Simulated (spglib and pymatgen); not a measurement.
Simulated powder pattern, Cu Kα, λ = 1.54184 Å (kinematic, ideal powder, no thermal factors, no anomalous dispersion; the 14 strongest lines at most, above 1 %, up to 2θ = 90°):

```json
[
 {"2θ (°)": "19.60", "I/Imax (%)": "32"},
 {"2θ (°)": "21.88", "I/Imax (%)": "26"},
 {"2θ (°)": "21.93", "I/Imax (%)": "44"},
 {"2θ (°)": "22.50", "I/Imax (%)": "100"},
 {"2θ (°)": "24.58", "I/Imax (%)": "76"},
 {"2θ (°)": "25.36", "I/Imax (%)": "51"},
 {"2θ (°)": "25.53", "I/Imax (%)": "38"},
 {"2θ (°)": "26.15", "I/Imax (%)": "83"},
 {"2θ (°)": "26.73", "I/Imax (%)": "26"},
 {"2θ (°)": "27.78", "I/Imax (%)": "57"},
 {"2θ (°)": "27.81", "I/Imax (%)": "53"},
 {"2θ (°)": "30.67", "I/Imax (%)": "39"},
 {"2θ (°)": "33.31", "I/Imax (%)": "30"},
 {"2θ (°)": "43.84", "I/Imax (%)": "26"}
]
```

Task: Pick the candidate that matches the pattern.
A) CdI2, P-3m1 (No. 164), a = b = 4.2893 Å, c = 42.9043 Å, α = β = 90.00°, γ = 120.00°
B) CrI3, P3₁12 (No. 151), a = b = 6.9685 Å, c = 20.7559 Å, α = β = 90.00°, γ = 120.00°
C) TaI4, P-1 (No. 2), a = 7.3316 Å, b = 10.8689 Å, c = 11.0205 Å, α = 80.57°, β = 88.95°, γ = 74.94°
D) CsI4, P2₁/c (No. 14), a = 10.3692 Å, b = 9.0558 Å, c = 11.4408 Å, α = γ = 90.00°, β = 113.90°

Result: D, CsI4, P2₁/c (No. 14), a = 10.3692 Å, b = 9.0558 Å, c = 11.4408 Å, α = γ = 90.00°, β = 113.90°

Other candidates: TaI4, DFT-relaxed, Materials Project mp-567537; CrI3, DFT-relaxed, Materials Project mp-1213805; CdI2, DFT-relaxed, Materials Project mp-567442.

Structure: Materials Project mp-571011, relaxed with DFT. By spglib and pymatgen, symprec 0.01 Å.
